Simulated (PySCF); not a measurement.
Gas-phase reaction: SiH₂ClNH₂ → SiH₂Cl + N + H₂

Computed with PySCF (xtb for GFN2) and rigid-rotor harmonic-oscillator thermochemistry at 1 bar. † marks an energy on the PBE0/def2-TZVP geometry and frequencies; other levels use their own. Open shells (unrestricted): SiH₂Cl (multiplicity 2), N (multiplicity 4); the rest are closed-shell singlets. GFN2 has no spin-polarisation term. SiH₂ClNH₂, SiH₂Cl: computed as isolated molecules; such fragments, hydroxides, amides, oligomers or adducts are transient or little studied in the gas.

| level | ΔH°(298 K), kJ |
|---|---|
| GFN2-xTB | 1097 |
| HF/def2-TZVP† | [?] |
| M06-2X/def2-TZVP† | 734 |
| PBE/def2-SVP | [?] |
| PBE/def2-TZVP† | [?] |
| PBE0/def2-QZVP† | [?] |
| LDA/def2-TZVP† | 880 |
| ωB97X-V/def2-TZVP† | 750 |

### Question
Complete the blanks.

### Answer

- HF/def2-TZVP†, ΔH°(298 K), kJ: 448
- PBE/def2-SVP, ΔH°(298 K), kJ: 757
- PBE/def2-TZVP†, ΔH°(298 K), kJ: 756
- PBE0/def2-QZVP†, ΔH°(298 K), kJ: 742
